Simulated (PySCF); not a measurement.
Gas-phase reaction: 3 Al(CH₃)₃ ⇌ 3 AlCH₃ + 5 H₂ + 2 C₃H₄ (propyne)

Method: PySCF energies plus ideal-gas RRHO corrections (1 bar). † marks an energy on the PBE0/def2-TZVP geometry and frequencies; other levels use their own. 6-31G* has spherical d functions here. All species are closed-shell singlets. B3LYP is the form with VWN-RPA correlation. Methyl groups turn as free rotors in Al(CH₃)₃. AlCH₃: computed as isolated molecules; such fragments, hydroxides, amides, oligomers or adducts are transient or little studied in the gas. The harmonic model lacks anharmonicity and excited electronic states, which grow with temperature; levels with a mode under 35 cm⁻¹ are left out.

| level | ΔE electronic, kJ | ΔH°(298 K), kJ | ΔS°(298 K), J/K | ΔG°(1200 K), kJ |
|---|---|---|---|---|
| B3LYP/6-31G* | 1161 | 1052 | 825 | 26 |
| HF/6-31G* | 1162 | 1051 | 821 | 29 |
| HF/def2-TZVP† | 1132 | 1027 | 822 | 8 |
| M06-2X/def2-TZVP† | 1197 | 1093 | 822 | 74 |
| PBE/def2-SVP | 1239 | 1137 | 823 | 118 |
| PBE0/def2-QZVP† | 1277 | 1172 | 822 | 154 |
| PBE0/def2-SVP† | 1313 | 1209 | 822 | 190 |
| r2SCAN/def2-TZVP† | 1289 | 1184 | 822 | 166 |
| ωB97X-V/def2-TZVP† | 1281 | 1176 | 822 | 158 |
ΔH° is lowest at HF/def2-TZVP† and highest at PBE0/def2-SVP†. No reference value is set beside these.
